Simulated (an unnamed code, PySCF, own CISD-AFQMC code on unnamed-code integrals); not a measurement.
C2H2, SMILES `[C]=C` (excited triplet) (charge 0, multiplicity 3). This triplet is an excited state, 2.06 eV above the relaxed singlet at the level B3LYP-D3(BJ)/def2-TZVP (PySCF).

Z-matrix (Å, degrees):
```
C
C 1 1.3090
H 1 1.0913 2 121.26
H 1 1.0913 3 117.48 2 180.00
```
Charge 0, spin multiplicity 3.

Frozen-core correlation energies in cc-pVTZ at a geometry from B3LYP-D3(BJ)/def2-TZVP, on an HF energy of -76.75984 Ha (<S^2> = 2.33). Wave-function levels are from the unnamed code, the walk from an own CISD-AFQMC code on the unnamed code integrals (time step 0.005/Ha, trial state from CCSD amplitudes, largest double 0.11).

| level | correlation energy (mHa) |
|---|---|
| MP2 | -235.9 |
| CCSD | -271.7 |
| CCSD(T) | -284.0 |

Question: What correlation energy does phaseless AFQMC give, and where does it lie among these levels?

Answer: -285.6 ± 0.3 mHa (one standard error). AFQMC minus each level: MP2 -49.7 mHa, CCSD -13.9 mHa, CCSD(T) -1.7 mHa. The trial state is poor here (a large double or spin contamination), so the constraint can bias the walk beyond its error bar.
